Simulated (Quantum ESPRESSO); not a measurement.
```xyz
9
Lattice="5.6229 0.0000 0.0000 -2.8115 4.8696 0.0000 0.0000 0.0000 4.3954" Properties=species:S:1:pos:R:3 pbc="T T T"
Ba     2.8115     1.6232     1.1811
Sr     0.0000     3.2464     3.2837
Mg     0.0000     0.0000    -0.0192
H      2.8115     3.1860     3.3759
H      0.0000     1.7137     1.0028
H      1.4580     0.8418     3.3759
H      1.3274     4.0128     1.0028
H      4.1649     0.8418     3.3759
H     -1.3274     4.0128     1.0028
```
The cell was made here from a computed Materials Project entry: one of 2 Sr replaced by Ba, cell and atoms relaxed (PBE without dispersion, pw.x of a modified build of Quantum ESPRESSO, symmetry kept). The parent is Sr2MgH6 in P-3m1; whether this form has been observed was not checked. The swapped cell is a model, not a known phase. Stability against distortions was not tested.

A lattice sum over point charges, one formal value an element (Sr +2, Mg +2, H -1, Ba +2), with no Sternheimer factor, costs far less than a self-consistent run. Taken along the main axis of each site's self-consistent tensor, it gives:

```csv
site,"V along that axis, point charges (a.u.)"
Ba (atom 1),-0.009
Sr (atom 2),-0.012
Mg (atom 3),0.004
"H1 (atoms 4, 6, 8)",0.051
"H2 (atoms 5, 7, 9)",0.042
```

### Question
How do the values of a PBE PAW density (pw.x of Quantum ESPRESSO, JTH datasets) with the all-electron reconstruction of Petrilli and co-workers compare?

### Answer
```json
[
 {"site": "Ba", "Vzz, PAW (a.u.)": "-0.580", "PAW over point charges": "66"},
 {"site": "Sr", "Vzz, PAW (a.u.)": "-0.238", "PAW over point charges": "21"},
 {"site": "Mg", "Vzz, PAW (a.u.)": "0.097", "PAW over point charges": "26"},
 {"site": "H1", "Vzz, PAW (a.u.)": "0.032", "PAW over point charges": "0.6"},
 {"site": "H2", "Vzz, PAW (a.u.)": "0.022", "PAW over point charges": "0.5"}
]
```
  Cores are frozen. Against all-electron runs on small test molecules, this scheme's |Vzz| missed by −3 to +1 % on H. Ba, Sr, Mg had no test against all-electron runs. Spin–orbit coupling is left out, a limit on Ba.
